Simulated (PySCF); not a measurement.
Gas-phase reaction: 2 Cl2 + 2 SnH2 ⇌ SnH3Cl + SnHCl3

Method: PySCF energies (xtb for GFN2) plus ideal-gas RRHO corrections (1 bar). † marks an energy on the PBE0/def2-TZVP geometry and frequencies; other levels use their own. MP2 freezes the core. All species are closed-shell singlets. Sn: scalar-relativistic def2 core potential, no spin-orbit coupling. SnH2, SnH3Cl, SnHCl3: computed as isolated molecules; such fragments, hydroxides, amides, oligomers or adducts are transient or little studied in the gas. MP2 isn't extrapolated to the basis-set limit; its ΔH°(298 K) is -906.9 kJ in def2-SVP and -873.3 kJ in def2-TZVPP. The harmonic model lacks anharmonicity and excited electronic states, which grow with temperature; levels with a mode under 35 cm⁻¹ are left out. Soft modes under 120 cm⁻¹ make the harmonic entropy rough for SnHCl3.

```csv
level,"ΔE electronic, kJ","ΔH°(298 K), kJ","ΔS°(298 K), J/K","ΔG°(1200 K), kJ"
GFN2-xTB,-440,-425,-272,-112
MP2/def2-TZVPP†,-893,-873,-283,-545
PBE0/def2-QZVP†,-841,-821,-283,-493
ωB97M-V/def2-TZVP†,-848,-829,-283,-501
ωB97X-V/def2-TZVP†,-873,-853,-283,-525
```
ΔH° is lowest at MP2/def2-TZVPP† and highest at GFN2-xTB. No reference value is set beside these.
